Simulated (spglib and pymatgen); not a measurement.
Simulated powder pattern, Cu Kα, λ = 1.54184 Å (kinematic, ideal powder, no thermal factors, no anomalous dispersion; the 14 strongest lines at most, above 1 %, up to 2θ = 90°):

```
2θ (°)  I/Imax (%)
------  ----------
18.21           23
20.24           20
20.91           25
22.08           26
22.66           46
22.70          100
24.34           16
24.90           22
26.90           58
32.30           18
39.07           24
41.20           15
44.40           21
45.11           40
```

Task: Which structure gives this pattern?
A. CrF4, P4₂/mnm (No. 136), a = b = 8.0564 Å, c = 3.7861 Å, α = β = γ = 90.00°
B. TaCr2, Fd-3m, origin choice 1 (No. 227), a = b = c = 6.8979 Å, α = β = γ = 90.00°
C. TaF5, C2/m (No. 12), a = 9.4681 Å, b = 14.3020 Å, c = 4.9258 Å, α = γ = 90.00°, β = 98.53°
D. LaF3, P-3c1 (No. 165), a = b = 7.1672 Å, c = 7.3318 Å, α = β = 90.00°, γ = 120.00°

Result: C, TaF5, C2/m (No. 12), a = 9.4681 Å, b = 14.3020 Å, c = 4.9258 Å, α = γ = 90.00°, β = 98.53°

Other candidates: LaF3, DFT-relaxed, Materials Project mp-905; TaCr2, DFT-relaxed, Materials Project mp-2385; CrF4, DFT-relaxed, Materials Project mp-20488.

Coordinates from mp-561197 of the Materials Project (computed, not measured). By spglib and pymatgen, symprec 0.01 Å.
